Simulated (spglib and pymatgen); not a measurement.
NdNiGe: orthorhombic, a = 7.2383 Å, b = 4.3248 Å, c = 7.2667 Å, α = 90.00°, β = 90.00°, γ = 90.00°.

Question: Compute d for (120) and (1 -2 3) and their interplanar angle.

Answer: d(120) = 2.072 Å, d(1 -2 3) = 1.574 Å, angle between normals 129.4°; both lie in the zone [6 -3 -4].

Question: Compute d for (-2 3 3) and (1 -1 2) and their interplanar angle.

Answer: d(-2 3 3) = 1.172 Å, d(1 -1 2) = 2.597 Å, angle between normals 105.0°; both lie in the zone [9 7 -1].

Question: Compute d for (2 3 -2) and (-1 0 3) and their interplanar angle.

Answer: d(2 3 -2) = 1.257 Å, d(-1 0 3) = 2.297 Å, angle between normals 116.0°; both lie in the zone [9 -4 3].

The structure is the DFT-relaxed one (GGA, GGA+U or r2SCAN) of Materials Project entry mp-1210049. Worked out with spglib and pymatgen to 0.01 Å.
